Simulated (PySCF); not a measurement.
Gas-phase reaction: WOF₄ + HF + 2 F ⇌ WF₆ + HOF

Computed with PySCF (xtb for GFN2) and rigid-rotor harmonic-oscillator thermochemistry at 1 bar. † marks an energy on the PBE0/def2-TZVP geometry and frequencies; other levels use their own. CCSD(T) freezes the core. Open shells (unrestricted): F (multiplicity 2, electronic degeneracy 6); the rest are closed-shell singlets. GFN2 has no spin-polarisation term. Spin-orbit splitting is ignored; it lowers the true energy and changes the entropy of F. B3LYP is the form with VWN-RPA correlation. W: scalar-relativistic def2 core potential, no spin-orbit coupling. CCSD(T) isn't extrapolated to the basis-set limit. The harmonic model lacks anharmonicity and excited electronic states, which grow with temperature; levels with a mode under 35 cm⁻¹ are left out. Soft modes under 120 cm⁻¹ make the harmonic entropy rough for WOF₄. Warning, large T1 diagnostic: WF₆, WOF₄ (CCSD(T)/def2-SVP†).

ΔH° and ΔS° at 298 K: B3LYP/def2-TZVP† -326 kJ, -257 J/K; BLYP/def2-TZVP† -366 kJ, -257 J/K; CCSD(T)/def2-SVP† -265 kJ, -257 J/K; GFN2-xTB -750 kJ, -245 J/K; M06-2X/def2-TZVP† -308 kJ, -257 J/K.

**Question.** With the heat capacities included, give log10 K (1 bar) at 500, 800, 1200, 1800, 2000 K from B3LYP/def2-TZVP†, BLYP/def2-TZVP†, CCSD(T)/def2-SVP†, GFN2-xTB, M06-2X/def2-TZVP†.

**Answer.** 
```tsv
T (K)	B3LYP/def2-TZVP†	BLYP/def2-TZVP†	CCSD(T)/def2-SVP†	GFN2-xTB	M06-2X/def2-TZVP†
500	20.5	24.8	14.2	65.5	18.7
800	7.7	10.3	3.7	36.0	6.5
1200	0.5	2.3	-2.1	19.7	-0.3
1800	-4.3	-3.1	-6.0	8.8	-4.8
2000	-5.2	-4.1	-6.8	6.6	-5.7
```
